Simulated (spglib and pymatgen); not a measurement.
Ba4Li2(CdP2)3 in Cmcm

Space group Cmcm (No. 63); a = 4.517 Å, b = 20.069 Å, c = 16.967 Å, α = β = γ = 90.00°

```
atom  site  symmetry       x       y       z
----  ----  --------  ------  ------  ------
Ba      8f       m..  0.0000  0.0162  0.6223
Ba      8f       m..  0.0000  0.1716  0.0684
Li      4c       m2m  0.0000  0.1508  0.7500
Li      4c       m2m  0.0000  0.5630  0.2500
Cd      8f       m..  0.0000  0.3495  0.1257
Cd      4c       m2m  0.0000  0.7039  0.2500
P       8f       m..  0.0000  0.2195  0.6185
P       8f       m..  0.0000  0.5559  0.0112
P       4c       m2m  0.0000  0.4303  0.2500
P       4c       m2m  0.0000  0.1203  0.2500
```

### Question
Do the factor-group analysis of the Γ-point phonons.

### Answer
Point group mmm, 30 atoms in the primitive cell, 90 modes. Γ = 15Ag + 10B1g + 5B2g + 15B3g + 5Au + 15B1u + 15B2u + 10B3u. Acoustic: B1u + B2u + B3u. IR active: 14B1u + 14B2u + 9B3u. Raman active: 15Ag + 10B1g + 5B2g + 15B3g. Silent: 5Au. (Labels as in phonopy's character tables, standard setting.)

Coordinates from mp-1192527 of the Materials Project (computed, not measured). (spglib and pymatgen; tolerance 0.01 Å.)
